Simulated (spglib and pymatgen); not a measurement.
Space group Ibam (No. 72); a = 9.8241 Å, b = 12.4114 Å, c = 5.7512 Å, α = 90.00°, β = 90.00°, γ = 90.00°

```json
[
 {"atom": "Y", "site": "8j", "symmetry": "..m", "x": "0.2690", "y": "0.1390", "z": "0.0000"},
 {"atom": "Ge", "site": "8g", "symmetry": ".2.", "x": "0.0000", "y": "0.2080", "z": "0.2500"},
 {"atom": "Ge", "site": "8j", "symmetry": "..m", "x": "0.3259", "y": "0.4112", "z": "0.0000"},
 {"atom": "Ge", "site": "4b", "symmetry": "222", "x": "0.0000", "y": "0.5000", "z": "0.2500"},
 {"atom": "Ru", "site": "8j", "symmetry": "..m", "x": "0.0927", "y": "0.3531", "z": "0.0000"},
 {"atom": "Ru", "site": "4a", "symmetry": "222", "x": "0.0000", "y": "0.0000", "z": "0.2500"}
]
```

Task: Generate every atomic position in the conventional cell.

Result: 40 atoms, in fractional coordinates:

| atom | x | y | z |
|---|---|---|---|
| Y | 0.2310 | 0.3610 | 0.5000 |
| Y | 0.2310 | 0.6390 | 0.0000 |
| Y | 0.2690 | 0.1390 | 0.0000 |
| Y | 0.2690 | 0.8610 | 0.5000 |
| Y | 0.7310 | 0.1390 | 0.5000 |
| Y | 0.7310 | 0.8610 | 0.0000 |
| Y | 0.7690 | 0.3610 | 0.0000 |
| Y | 0.7690 | 0.6390 | 0.5000 |
| Ge | 0.0000 | 0.2080 | 0.2500 |
| Ge | 0.0000 | 0.2080 | 0.7500 |
| Ge | 0.0000 | 0.7920 | 0.2500 |
| Ge | 0.0000 | 0.7920 | 0.7500 |
| Ge | 0.5000 | 0.2920 | 0.2500 |
| Ge | 0.5000 | 0.2920 | 0.7500 |
| Ge | 0.5000 | 0.7080 | 0.2500 |
| Ge | 0.5000 | 0.7080 | 0.7500 |
| Ge | 0.1741 | 0.0888 | 0.5000 |
| Ge | 0.1741 | 0.9112 | 0.0000 |
| Ge | 0.3259 | 0.4112 | 0.0000 |
| Ge | 0.3259 | 0.5888 | 0.5000 |
| Ge | 0.6741 | 0.4112 | 0.5000 |
| Ge | 0.6741 | 0.5888 | 0.0000 |
| Ge | 0.8259 | 0.0888 | 0.0000 |
| Ge | 0.8259 | 0.9112 | 0.5000 |
| Ge | 0.0000 | 0.5000 | 0.2500 |
| Ge | 0.0000 | 0.5000 | 0.7500 |
| Ge | 0.5000 | 0.0000 | 0.2500 |
| Ge | 0.5000 | 0.0000 | 0.7500 |
| Ru | 0.0927 | 0.3531 | 0.0000 |
| Ru | 0.0927 | 0.6469 | 0.5000 |
| Ru | 0.4073 | 0.1469 | 0.5000 |
| Ru | 0.4073 | 0.8531 | 0.0000 |
| Ru | 0.5927 | 0.1469 | 0.0000 |
| Ru | 0.5927 | 0.8531 | 0.5000 |
| Ru | 0.9073 | 0.3531 | 0.5000 |
| Ru | 0.9073 | 0.6469 | 0.0000 |
| Ru | 0.0000 | 0.0000 | 0.2500 |
| Ru | 0.0000 | 0.0000 | 0.7500 |
| Ru | 0.5000 | 0.5000 | 0.2500 |
| Ru | 0.5000 | 0.5000 | 0.7500 |

Coordinates from mp-620812 of the Materials Project (computed, not measured). Worked out with spglib and pymatgen to 0.01 Å.
